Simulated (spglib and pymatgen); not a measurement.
Nd2Mn3FeSi4 in P-4m2

```cif
data_FeMn3Nd2Si4
_chemical_formula_sum 'Nd2 Mn3 Fe1 Si4'
_space_group_name_H-M_alt 'P-4m2'
_space_group_IT_number 115
_space_group_name_Hall 'P -4 -2'
_cell_length_a 3.95722
_cell_length_b 3.95722
_cell_length_c 10.44733
_cell_angle_alpha 90.000
_cell_angle_beta 90.000
_cell_angle_gamma 90.000
loop_
_atom_site_label
_atom_site_type_symbol
_atom_site_symmetry_multiplicity
_atom_site_Wyckoff_symbol
_atom_site_fract_x
_atom_site_fract_y
_atom_site_fract_z
_atom_site_occupancy
Nd1 Nd 2 g 0.00000 0.50000 0.24870 1
Mn1 Mn 1 d 0.00000 0.00000 0.50000 1
Mn2 Mn 1 a 0.00000 0.00000 0.00000 1
Mn3 Mn 1 c 0.50000 0.50000 0.50000 1
Fe1 Fe 1 b 0.50000 0.50000 0.00000 1
Si1 Si 2 g 0.50000 0.00000 0.12184 1
Si2 Si 2 g 0.50000 0.00000 0.37439 1
```

Question: Do the factor-group analysis of the Γ-point phonons.

Answer: Point group -42m, 10 atoms in the primitive cell, 30 modes. Γ = 3A1 + 7B2 + 10E. Acoustic: B2 + E. IR active: 6B2 + 9E. Raman active: 3A1 + 6B2 + 9E. Silent: none. (Labels as in phonopy's character tables, standard setting.)

Coordinates from mp-1220287 of the Materials Project (computed, not measured). (spglib and pymatgen; tolerance 0.01 Å.)
